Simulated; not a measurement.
SiC (zinc blende; 3C polytype), cell Si32C32, started from the crystal [in the run: it stayed crystalline; mean temperature 310 K (target 300 K)]; MD at a mean temperature of 310 K and a mean pressure of 0.0 GPa, 5.0 ps sampled (in preparation the cell's shape was held), k-points: Γ only, no spin polarisation or spin-orbit coupling.

Prepared at the same level. Nuclei are classical, so zero-point motion is missing. On the run's last frame a denser k-mesh moved the forces by 0.029 eV/Å rms, the static pressure by -0.23 GPa and the free energy by -64 meV/atom, which is about how far such values are converged. Warnings of the run: stress scf threshold loose, symmetry auto disabled.

Q: Predict the C-Si-C angle; first peak of g(C-Si) from PBE.

A: 
The C-Si-C angle is mean 109°, spread 3°, most frequent near 110° and the first peak of g(C-Si) is 1.90 Å, height 16.6.
